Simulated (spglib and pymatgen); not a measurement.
A powder of Sm(MnSi)₂ is tetragonal.

Simulated powder pattern, Co Kα, λ = 1.79026 Å (kinematic, ideal powder, no thermal factors, no anomalous dispersion; the 18 strongest lines at most, above 1 %, up to 2θ = 90°):

```
2θ (°)  I/Imax (%)
------  ----------
19.45          3.3
28.14           46
37.62          8.9
39.49           18
39.86           59
42.69          100
54.26           35
57.36           23
58.19          1.2
62.23           11
69.15           14
69.40           24
73.83           17
78.63          3.7
80.31           11
82.90           17
85.01          4.9
87.13          2.4
```

### Question
What lattice and cell parameters give these lines?

### Answer
Centring I, a = b = 3.926 Å, c = 10.599 Å, α = β = γ = 90.00°. Lines: 19.45° (002), 28.14° (101), 37.62° (110), 39.49° (004), 39.86° (103), 42.69° (112), 54.26° (200), 57.36° (105), 58.19° (202), 62.23° (211), 69.15° (204), 69.40° (213), 73.83° (116), 78.63° (107), 80.31° (220), 82.90° (215), 85.01° (008), 87.13° (301). The structure behind the pattern has space group I4/mmm (No. 139); the lines alone need not fix it.

Coordinates from mp-13473 of the Materials Project (computed, not measured). (spglib and pymatgen; tolerance 0.01 Å.)
